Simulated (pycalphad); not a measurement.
Computed with pycalphad from the COST 507 light-alloy database (1999), at 1 atm. These are 1990s assessments: newer ones move some temperatures and phases.

Task: How does the equilibrium phase assembly of Al-29.9Cu (at.%) change on cooling from 2050 K to 530 K?

Result: 
```csv
T (K),phases above,phases below
867.0,liquid,ALCU_THETA + liquid
820.7,ALCU_THETA + liquid,ALCU_THETA + fcc
```
Changes were sought between steps of 40 K, so a narrower field can be missed.

Database names, with the compositions (at.%) that they take in these runs: ALCU_THETA: Al 67 Cu 32.
